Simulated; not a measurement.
One thermal frame of Be, cell Be180, brought to this temperature after a much hotter stage [in the run: it was liquid; mean temperature 1716 K (target 1680 K); density 1.59 g/cm³, volume +16 % from the start crystal's; mean pressure 0.5 GPa against a target of 0], 1680 K, computed (plane waves, PAW) at several levels on the same positions and k-sampling (one point, (1/4, 1/4, 1/4)); no spin polarisation or spin-orbit coupling.

The frame comes from MD with PBE. The base level is PBE (cutoff 420 eV), whose static pressure on this k-sampling is -2.0 GPa. On the run's last frame a denser k-mesh moved the forces by 0.035 eV/Å rms, the static pressure by 0.00 GPa and the free energy by 1 meV/atom, which is about how far such values are converged. That check is the base level's. Differences between levels on one k-sampling err less than the absolute values. Cutoffs of the other levels: 500 eV for r2SCAN, the files' default (420 eV for most) otherwise. Volume per atom 9.42 Å³.

```csv
level,static pressure less the base's (GPa),rms force change from the base (eV/Å),cost
PBE,0,0,(base)
r2SCAN,+0.1,0.06,(not compared)
```

The program is an electronic-structure code.
